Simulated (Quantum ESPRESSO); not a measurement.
Field gradients of NaInH8(NF3)2 from a PBE PAW density (pw.x of a modified build of Quantum ESPRESSO, JTH datasets) with the all-electron reconstruction of Petrilli and co-workers. The input of pw.x:

```
&CONTROL
  calculation = 'scf'
  prefix = 'x'
  pseudo_dir = './pseudo'
  outdir = './out'
  tprnfor = .true.
/
&SYSTEM
  ibrav = 0
  nat = 18
  ntyp = 5
  ecutwfc = 60
  ecutrho = 240
  occupations = 'fixed'
  nbnd = 45
/
&ELECTRONS
  conv_thr = 1e-11
/
ATOMIC_SPECIES
Na 22.990 Na.GGA_PBE-JTH.UPF
In 114.818 In.GGA_PBE-JTH.UPF
H 1.008 H.GGA_PBE-JTH.UPF
N 14.007 N.GGA_PBE-JTH.UPF
F 18.998 F.GGA_PBE-JTH.UPF
CELL_PARAMETERS angstrom
    0.000000000000     4.339858050000     4.471368900000
    4.339858050000     0.000000000000     4.471368900000
    4.339858050000     4.339858050000     0.000000000000
ATOMIC_POSITIONS crystal
Na     0.000000000000     0.000000000000     0.000000000000
In     0.500000000000     0.500000000000     0.500000000000
H      0.183713247200     0.183713247200     0.453315784200
H      0.816286752800     0.816286752800     0.546684215800
H      0.820742278600     0.546684215800     0.816286752800
H      0.179257721400     0.453315784200     0.183713247200
H      0.183713247200     0.183713247200     0.179257721400
H      0.816286752800     0.816286752800     0.820742278600
H      0.546684215800     0.820742278600     0.816286752800
H      0.453315784200     0.179257721400     0.183713247200
N      0.250000000000     0.250000000000     0.250000000000
N      0.750000000000     0.750000000000     0.750000000000
F      0.261245650100     0.261245650100     0.738754349900
F      0.738754349900     0.738754349900     0.261245650100
F      0.742237993200     0.257762006800     0.257762006800
F      0.257762006800     0.742237993200     0.742237993200
F      0.257762006800     0.742237993200     0.257762006800
F      0.742237993200     0.257762006800     0.742237993200
K_POINTS automatic
5 5 5 0 0 0
```
The cell was made here from a computed Materials Project entry: strained by +2 % along the cube axis and by -1 % across it, atoms relaxed (PBE without dispersion, pw.x of Quantum ESPRESSO, symmetry kept). The parent is NaInH8(NF3)2 in Fm-3m; whether this form has been observed was not checked. Stability against distortions was not tested.

Vzz is the sum of three terms, each taken along its main axis: the smooth valence density, the ions (nucleus and frozen core) with the augmentation charges of all other spheres, and the all-electron minus smooth density in the atom's own sphere. The split hangs on the datasets.  Cores are frozen. Against all-electron runs on small test molecules, this scheme's |Vzz| missed by −17 % on In, −3 to +1 % on H, −6 to +4 % (−29 % in KF) on F. Na had no test against all-electron runs. Spin–orbit coupling is left out, a limit on In.

```csv
site,smooth valence density,ions and other spheres,own sphere,Vzz (a.u.)
Na (atom 1),0.045,-0.041,(withheld),(withheld)
In (atom 2),0.019,-0.019,(withheld),(withheld)
"H (atoms 3, 4, 5, 6, 7, 8, …)",-1.061,1.382,(withheld),(withheld)
"F1 (atoms 13, 14)",-0.160,0.303,(withheld),(withheld)
"F2 (atoms 15, 16, 17, 18)",-0.188,0.335,(withheld),(withheld)
```

Problem. Some entries are withheld; supply them.

Solution. 
- Na (atom 1), own sphere: 0.057
- Na (atom 1), Vzz (a.u.): 0.060
- In (atom 2), own sphere: 0.212
- In (atom 2), Vzz (a.u.): 0.211
- H (atoms 3, 4, 5, 6, 7, 8, …), own sphere: -0.004
- H (atoms 3, 4, 5, 6, 7, 8, …), Vzz (a.u.): 0.317
- F1 (atoms 13, 14), own sphere: 0.682
- F1 (atoms 13, 14), Vzz (a.u.): 0.825
- F2 (atoms 15, 16, 17, 18), own sphere: 0.690
- F2 (atoms 15, 16, 17, 18), Vzz (a.u.): 0.837
